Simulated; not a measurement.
# SiSn2 (model cell, started as cuprite): phonons and vibrational spectra, part 2 of 3

How does SiSn2 (model cell, started as cuprite) vibrate, and is this structure a minimum?

DFT PBEsol, scalar-relativistic, plane waves, PAW.

So far: Starting point; Relaxation.

The structure was built from a prototype and need not be the compound's stable phase.

### 3. Bringing the structure to rest

The relaxation is repeated from its end on the same settings, as a check that it has come to rest.

input.yaml reads:

```yaml
crystal:
  lattice:
    - [5.7688348011, 0.0, 0.0]
    - [0.0, 5.7688348011, 0.0]
    - [0.0, 0.0, 5.7688348011]
  atoms:
    - { symbol: Si, position: [0.0, 0.0, 0.0] }
    - { symbol: Si, position: [0.5, 0.5, 0.5] }
    - { symbol: Sn, position: [0.25, 0.25, 0.25] }
    - { symbol: Sn, position: [0.75, 0.75, 0.25] }
    - { symbol: Sn, position: [0.75, 0.25, 0.75] }
    - { symbol: Sn, position: [0.25, 0.75, 0.75] }
kpoints:
  mp_grid: { grid: [6, 6, 6] }
hamiltonian:
  xc: pbesol
scf:
  occupations: { method: gaussian, width: 0.1 }
output:
  forces: true
  stress: true
  eigenvalues: true
relax:
  adjacent_minimum: "off"
  f_tol: 0.005
  max_steps: 80
  cell: { stress_tol: 0.05 }
```

Run with:

```bash
> dft run input.yaml --threads 8 --pin off --max-ram 14336MiB --backend cpu --events-out ev --progress --plain --runs-dir out
```

Numbers of over 12 decimals in the logs are rounded to 6 here.

The program printed:

```text
[...]
Crystal: 6 atoms, lattice volume = 191.984 Å³
Basis set: ecut = 420 eV, 3743 PW (Γ), exchange–correlation on 80×80×80 points (8 copies of the dense FFT grid, shifted against one another)
Bands: 39, of which v1, the nominal top of the filled ones, is band 32 counted from 1 (31 counted from 0)
Symmetry: 48 space group operations
[...]
k-points: 20 of 216
[...]
cell:  # Å, volume = 191.9837 Å³
    - [5.7688348011, 0.0, 0.0]
    - [0.0, 5.7688348011, 0.0]
    - [0.0, 0.0, 5.7688348011]
  atoms:
    - { symbol: Si, position: [0.0, 0.0, 0.0] }
    - { symbol: Si, position: [0.5, 0.5, 0.5] }
    - { symbol: Sn, position: [0.25, 0.25, 0.25] }
    - { symbol: Sn, position: [0.75, 0.75, 0.25] }
    - { symbol: Sn, position: [0.75, 0.25, 0.75] }
    - { symbol: Sn, position: [0.25, 0.75, 0.75] }
[key lines of the parts left out:]
SCF converged after 5 iterations
Free energy (F): -25037.237124 eV
Fermi energy:    6.428308 eV
P = ⅓ Tr σ = -0.0188 GPa (-0.188 kbar)
```

Wall time 3.1 s (8 threads of Arm Neoverse V2, shared host); peak memory 0.73 GiB.

Little changed from the start: no atom moved by 0.005 Å and no cell edge by 0.1 %.

In this step the volume went from 32.00 to 32.00 Å³/atom.

### 4. Relaxing to small forces for the phonons

Phonons need a cell at rest on their own settings, so the relaxation is repeated with tight tolerances on forces and stress on the k mesh and occupations of the first response run.

Edit input.yaml of step 3 so:

```diff
@@ -17,3 +17,3 @@
 scf:
-  occupations: { method: gaussian, width: 0.1 }
+  occupations: { method: methfessel_paxton, width: 0.2 }
 output:
@@ -24,4 +24,4 @@
   adjacent_minimum: "off"
-  f_tol: 0.005
-  max_steps: 80
-  cell: { stress_tol: 0.05 }
+  f_tol: 0.001
+  max_steps: 60
+  cell: { stress_tol: 0.01 }
```

The program printed:

```text
[...]
Crystal: 6 atoms, lattice volume = 191.984 Å³
Basis set: ecut = 420 eV, 3743 PW (Γ), exchange–correlation on 80×80×80 points (8 copies of the dense FFT grid, shifted against one another)
Bands: 39, of which v1, the nominal top of the filled ones, is band 32 counted from 1 (31 counted from 0)
Symmetry: 48 space group operations
[...]
k-points: 20 of 216
[...]
cell:  # Å, volume = 191.8017 Å³
    - [5.767012, 0, 0]
    - [0, 5.767012, 0]
    - [0, 0, 5.767012]
  atoms:
    - { symbol: Si, position: [0, 0, 0] }
    - { symbol: Si, position: [0.500000, 0.500000, 0.500000] }
    - { symbol: Sn, position: [0.250000, 0.250000, 0.250000] }
    - { symbol: Sn, position: [0.75, 0.75, 0.250000] }
    - { symbol: Sn, position: [0.75, 0.250000, 0.75] }
    - { symbol: Sn, position: [0.250000, 0.75, 0.75] }
[key lines of the parts left out:]
SCF converged after 5 iterations
Free energy (F): -25037.232524 eV
Fermi energy:    6.436394 eV
P = ⅓ Tr σ = -0.0005 GPa (-0.005 kbar)
```

Wall time 4.6 s (8 threads); peak memory 0.74 GiB; 33 s of CPU time.

Little changed from the start: no atom moved by 0.005 Å and no cell edge by 0.1 %.

This step gave:

* pressure: -4.67e-4 GPa
* volume per atom: 31.97 Å³

The forces vanish by symmetry and the pressure is 0.000 GPa, within the tolerances set. The cell now holds 31.97 Å³/atom.

### 5. Linear response at the zone centre

The zone centre comes first: it holds the modes that light can see, as far as symmetry allows. No field response is asked, since the mesh shows no gap.

input.yaml, the sections that differ from step 4:

```yaml
crystal:
  lattice:
    - [5.7670116997, 0.0, 0.0]
    - [0.0, 5.7670116997, 0.0]
    - [0.0, 0.0, 5.7670116997]
  atoms:
    - { symbol: Si, position: [0.0, 0.0, 0.0] }
    - { symbol: Si, position: [0.5, 0.5, 0.5] }
    - { symbol: Sn, position: [0.25, 0.25, 0.25] }
    - { symbol: Sn, position: [0.75, 0.75, 0.25] }
    - { symbol: Sn, position: [0.75, 0.25, 0.75] }
    - { symbol: Sn, position: [0.25, 0.75, 0.75] }
output:
  eigenvalues: true
phonons:
  method: dfpt
# kpoints, hamiltonian, scf: as in step 4
# relax: removed
```

The program printed:

```text
[...]
Crystal: 6 atoms, lattice volume = 191.802 Å³
Basis set: ecut = 420 eV, 3743 PW (Γ), exchange–correlation on 80×80×80 points (8 copies of the dense FFT grid, shifted against one another)
Bands: 39, of which v1, the nominal top of the filled ones, is band 32 counted from 1 (31 counted from 0)
Symmetry: 48 space group operations
k-points: 68 of 216 (irreducible under 2 space group operations, time reversal used)
[...]
SCF iter   1: F=—  HF=-25037.250320 eV  |F-HF|=—  |Δ(HF+E_count)|=         —  Δρ=4.23e-3  dr2=7.77e-2  ethr=1.77e-3  ⟨swp⟩=8.8  Hψ=12134  notcnv=0
[...]
SCF iter  10: F=-25037.232524 eV  HF=-25037.232524 eV  |F-HF|=7.28e-12  |Δ(HF+E_count)|=  3.64e-12  S|Δr|=    0.00e0  Δρ=2.67e-8  dr2=2.42e-12  ethr=1.00e-12  ⟨swp⟩=10.6  Hψ=13575  notcnv=0
SCF 1 converged in 10 iterations: F = -25037.232524 eV  dr2 = 2.42e-12
[...]
DFPT response loops at Γ: preconditioner auto → Kerker (q_TF=auto, 2.272 Å⁻¹) (partly filled bands, converged f_vac=0.000); β = 1.00, the filter's whole step (`scf.mixing.beta` (0.50) is not read by the response loops under this deck's `scf.mixing.preconditioner`; to damp them name `kerker` or `kerker_dos`, under which they read `scf.mixing.beta`, and type it under 1.00, their step now; both keys bind the ground state too); Broyden in place of MSR1
SCF converged after 10 iterations
[...]
Free energy (F): -25037.232524 eV
[...]
Internal energy: -25037.222000 eV  (E = F + TS)
E sigma→0 (E₀):  -25037.229893 eV
Entropy (-TS):   -0.010524 eV (-1.754 meV/atom)
Fermi energy:    6.436395 eV
[...]
--- Band table (eV; the first three rows and the last of 68) ---
  k-point 0: bands = [... 28 lower, 4.1347, 4.1347, 4.1412, 7.5352, 7.5352, 7.5352, 7.8708, 7.8708, ... 3 higher]
  k-point 1: bands = [... 28 lower, 4.2635, 4.4436, 5.0200, 6.9783, 6.9783, 7.0077, 7.9312, 8.2396, ... 3 higher]
  k-point 2: bands = [... 28 lower, 4.6460, 5.2467, 6.0929, 6.1694, 6.7195, 6.7195, 7.5173, 7.6522, ... 3 higher]
  k-point 67: bands = [... 28 lower, 5.8798, 6.0990, 6.0990, 6.0990, 8.3797, 8.3797, 8.4744, 8.4744, ... 3 higher]
--- Phonons (Γ-DFPT): 2 representative perturbations + reference, on 68 of 216 k-points (Σ response iterations 6) ---
  k mesh reduced under 2 symmetry operations, with k and −k counted as one. Each operation leaves every solved perturbation unchanged. A smaller set is not used because it would not reduce the number of displacements times k-points to solve
  ASR residual: 8.665e-6 → 0.000e0 eV/Å²; symmetrization residual: 5.069e-6 eV/Å²
  ASR residual per site (eV/Å²): 6.83e-6 6.83e-6 8.67e-6 8.67e-6 8.67e-6 8.67e-6
  Γ frequencies (cm⁻¹): -88.44 -88.44 -88.44 -87.08 -87.08 -87.08 -83.16 -83.16 0.00 0.00 0.00 193.16 269.23 269.23 269.23 354.87 354.87 354.87
  non-analytic LO–TO correction: not included (Born effective charges unavailable; polar crystals: no LO–TO splitting at Γ)
```

The job ended after 25 s (8 threads; peak memory 2.2 GiB).

Reading the cycles: dr2 is the Hartree energy of the density residual (eV), the measure of convergence; HF is the Harris–Foulkes estimate of the energy, which meets the free energy F at convergence.

This step gave:

```yaml
sum_rule_residual_before_enforcement: 8.67e-6 eV/Å²
point_group: m-3m
highest_optical_mode_at_the_zone_centre_no_lo_to_term: 354.9 cm⁻¹
lowest_optical_zone_centre_mode: -88.44 cm⁻¹
```

Patterns of degenerate modes are one choice out of their space. Modes at Γ, with each element's share of the kinetic energy (negative means imaginary):

```
mode  frequency (cm⁻¹)  symmetry  Si %  Sn %
   1             -88.4       T2u     0   100
   2             -88.4       T2u     0   100
   3             -88.4       T2u     0   100
   4             -87.1       T1u    22    78
   5             -87.1       T1u    22    78
   6             -87.1       T1u    22    78
   7             -83.2        Eu     0   100
   8             -83.2        Eu     0   100
   9               0.0  acoustic    11    89
  10               0.0  acoustic    11    89
  11               0.0  acoustic    11    89
  12             193.2       A2u     0   100
  13             269.2       T2g   100     0
  14             269.2       T2g   100     0
  15             269.2       T2g   100     0
  16             354.9       T1u    68    32
  17             354.9       T1u    68    32
  18             354.9       T1u    68    32
```

Displacements in mode 3 (-88.4 cm⁻¹), the largest set to 1:
```
Si1  0.00  0.00  0.00
Si2  0.00  0.00  0.00
Sn3 -0.97 -0.03  1.00
Sn4 -0.65 -0.35 -1.00
Sn5  0.65  0.03 -0.63
Sn6  0.97  0.35  0.63
```

Displacements in mode 16 (354.9 cm⁻¹), the largest set to 1:
```
Si1  1.00  0.00  0.00
Si2  1.00  0.00  0.00
Sn3 -0.12 -0.15 -0.15
Sn4 -0.12 -0.15  0.15
Sn5 -0.12  0.15 -0.15
Sn6 -0.12  0.15  0.15
```

Before it was imposed, the acoustic sum rule was missed by 8.7e-6 eV/Å². Small misses are needed for a sound result but don't prove that mesh and cutoff are converged. The lowest optical mode is imaginary, 88.4i cm⁻¹, so the energy falls along it.

[end of part 2 of 3]

[Logs are printed without paths, hosts, clocks, repeated set-up lines and the standing remarks that a program may print on its own settings, such as how far it seeks lower states.]

[Hosts, paths, dates, database ids (printed as entryN), source tags and the programs' standing remarks are cut or masked in the printed files.]
